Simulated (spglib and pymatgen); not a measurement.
Space group Ibam (No. 72); a = 5.4534 Å, b = 10.9949 Å, c = 8.2241 Å, α = β = γ = 90.00°

```csv
atom,site,symmetry,x,y,z
Ti,8j,..m,0.2918,0.1453,0.0000
Ti,4a,222,0.0000,0.0000,0.2500
Pt,8j,..m,0.2885,0.3970,0.0000
Pt,8g,.2.,0.0000,0.2429,0.2500
Pt,4b,222,0.0000,0.5000,0.2500
```

Problem. List the spots of the zero-order Laue zone for the beam along [111].

Solution. one of each Friedel pair, out to 0.61 1/Å (kinematic intensities, thin crystal, no double diffraction; above 0.5 % of the strongest):

```tsv
hkl	g (1/Å)	d (Å)	I (%)
1 -2 1	0.285	3.503	2.6
0 2 -2	0.304	3.293	1.9
1 1 -2	0.318	3.146	1.2
2 -1 -1	0.397	2.519	2.9
1 -3 2	0.409	2.445	2.0
2 -2 0	0.409	2.443	1.6
2 0 -2	0.440	2.272	100
1 2 -3	0.447	2.237	2.4
2 -3 1	0.473	2.114	2.7
2 1 -3	0.525	1.904	1.8
1 -4 3	0.547	1.829	4.1
2 -4 2	0.571	1.751	2.7
1 3 -4	0.587	1.703	1.0
3 -2 -1	0.592	1.689	1.1
0 4 -4	0.607	1.646	1.4
3 -3 0	0.614	1.628	1.4
```

Structure: Materials Project mp-30851, relaxed with DFT. Worked out with spglib and pymatgen to 0.01 Å.
